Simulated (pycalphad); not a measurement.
**Effect of Fe content in Al-Mn-Fe**

CALPHAD calculation (pycalphad, COST 507 light-alloy database (1999)), 1 atm. The database dates from 1999; later assessments differ in places, in temperatures and in the compounds included. Phase fractions are per mole of atoms.

### Question
One of these alloys has its liquidus at 1101 K, its solidus at 931 K, and holds FCC_A1 0.55, AL6MN 0.45 at 850 K. Which?
A. Al-5.18Mn-0.67Fe (at.%)
B. Al-5.18Mn-0.5Fe (at.%)
C. Al-5.18Mn-2.01Fe (at.%)
D. Al-5.18Mn-1.34Fe (at.%)
E. Al-5.18Mn-0.34Fe (at.%)

### Answer
D, Al-5.18Mn-1.34Fe (at.%). The others: Al-5.18Mn-0.34Fe (at.%), liquidus 1089, solidus 931; Al-5.18Mn-0.5Fe (at.%), liquidus 1091, solidus 931; Al-5.18Mn-0.67Fe (at.%), liquidus 1093, solidus 931; Al-5.18Mn-2.01Fe (at.%), liquidus 1109, solidus 930

Database names, with the compositions (at.%) that they take in these runs: AL6MN: Al 86 Mn 10-13 Fe 1-4. FCC_A1 is fcc.
